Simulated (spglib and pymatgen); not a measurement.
Space group P-42m (No. 111); a = b = 5.414 Å, c = 5.484 Å, α = β = γ = 90.00°

| atom | site | symmetry | x | y | z |
|---|---|---|---|---|---|
| Cu | 2e | 222. | 0.0000 | 0.5000 | 0.0000 |
| W | 1a | -42m | 0.0000 | 0.0000 | 0.0000 |
| S | 4n | ..m | 0.2381 | 0.2381 | 0.7648 |

Q: List the strongest reflections for Mo Kα radiation (λ = 0.71073 Å).

A: Simulated powder pattern, Mo Kα, λ = 0.71073 Å (kinematic, ideal powder, no thermal factors, no anomalous dispersion; the 30 strongest lines at most, above 1 %, up to 2θ = 45°):

```tsv
2θ (°)	I/Imax (%)	hkl
7.43	100	(001)
7.53	64	(100)
10.58	53	(101)
13.00	20	(111)
14.89	6.4	(002)
15.09	12	(200)
16.71	16	(102)
16.84	49	(201)
16.88	15	(210)
18.46	27	(211)
21.26	53	(202)
21.40	26	(220)
22.58	18	(212)
22.68	25	(221)
23.68	6.8	(103)
23.93	6.6	(301)
26.17	6.3	(222)
27.13	17	(203)
27.27	6.1	(302)
27.38	6.0	(320)
28.20	8.8	(213)
28.41	8.6	(321)
30.44	8.9	(400)
31.19	7.2	(223)
31.38	9.3	(401)
32.32	5.9	(411)
34.99	11	(421)
37.18	9.0	(224)
37.43	18	(422)
41.23	8.3	(423)
```

The structure is the DFT-relaxed one (GGA, GGA+U or r2SCAN) of Materials Project entry mp-8976. By spglib and pymatgen, symprec 0.01 Å.
